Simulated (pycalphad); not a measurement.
Source of the numbers: pycalphad with the COST 507 light-alloy database (1999); pressure 1 atm. The database dates from 1999; later assessments differ in places, in temperatures and in the compounds included. Phase fractions are per mole of atoms. Kinetics are ignored, which matters at the lower temperatures.

Task: Give the equilibrium state of W-21.22Ti (at.%) at 3325 K.

Result: liquid, fraction 0.586, with 31.4 Ti at.%; bcc, fraction 0.414, with 6.7 Ti at.%.

Task: Give the equilibrium state of W-21.22Ti (at.%) at 700 K.

Result: bcc, fraction 0.980, with 19.6 Ti at.%; hcp, fraction 0.020, with 99.99 Ti at.%.
